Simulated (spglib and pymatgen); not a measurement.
```cif
data_In8Ir4Sr4
_chemical_formula_sum 'Sr4 In8 Ir4'
_space_group_name_H-M_alt 'Cmcm'
_space_group_IT_number 63
_space_group_name_Hall '-C 2c 2'
_cell_length_a 4.35753
_cell_length_b 11.09466
_cell_length_c 8.05724
_cell_angle_alpha 90.000
_cell_angle_beta 90.000
_cell_angle_gamma 90.000
loop_
_space_group_symop_operation_xyz
  'x, y, z'
  '-x, -y, -z'
  '-x, -y, z+1/2'
  'x, y, -z+1/2'
  'x, -y, -z'
  '-x, y, z'
  '-x, y, -z+1/2'
  'x, -y, z+1/2'
  'x+1/2, y+1/2, z'
  '-x+1/2, -y+1/2, -z'
  '-x+1/2, -y+1/2, z+1/2'
  'x+1/2, y+1/2, -z+1/2'
  'x+1/2, -y+1/2, -z'
  '-x+1/2, y+1/2, z'
  '-x+1/2, y+1/2, -z+1/2'
  'x+1/2, -y+1/2, z+1/2'
loop_
_atom_site_label
_atom_site_type_symbol
_atom_site_symmetry_multiplicity
_atom_site_Wyckoff_symbol
_atom_site_fract_x
_atom_site_fract_y
_atom_site_fract_z
_atom_site_occupancy
Sr1 Sr 4 c 0.00000 0.06052 0.25000 1
In1 In 8 f 0.00000 0.34332 0.05367 1
Ir1 Ir 4 c 0.00000 0.21810 0.75000 1
```

Task: Compute the powder pattern for Cu Kα1 radiation (λ = 1.54056 Å).

Result: Simulated powder pattern, Cu Kα1, λ = 1.54056 Å (kinematic, ideal powder, no thermal factors, no anomalous dispersion; the 30 strongest lines at most, above 1 %, up to 2θ = 90°):

```
2θ (°)  d (Å)  I/Imax (%)    hkl
------  -----  ----------  -----
15.96   5.547          96  (020)
19.41   4.569          22  (021)
22.05   4.029          10  (002)
24.55   3.623          27  (111)
31.27   2.858          93  (112)
31.71   2.820          23  (130)
33.65   2.661         100  (131)
34.16   2.623          59  (041)
37.16   2.417          17  (023)
38.96   2.310          66  (132)
39.41   2.285          36  (042)
40.24   2.239          98  (113)
41.41   2.179          58  (200)
44.65   2.028          15  (220)
44.97   2.014          19  (004)
46.67   1.945          26  (133)
51.44   1.775          14  (152)
54.56   1.681          17  (062)
54.73   1.676          31  (241)
58.49   1.577          22  (242)
62.28   1.489          28  (170)
62.77   1.479          14  (204)
66.81   1.399          17  (135)
67.12   1.393          16  (045)
70.58   1.333          12  (331)
70.74   1.331          15  (262)
74.73   1.269          16  (313)
77.38   1.232          11  (083)
80.06   1.198          13  (174)
82.02   1.174          19  (245)
```

Coordinates from mp-20497 of the Materials Project (computed, not measured). Worked out with spglib and pymatgen to 0.01 Å.
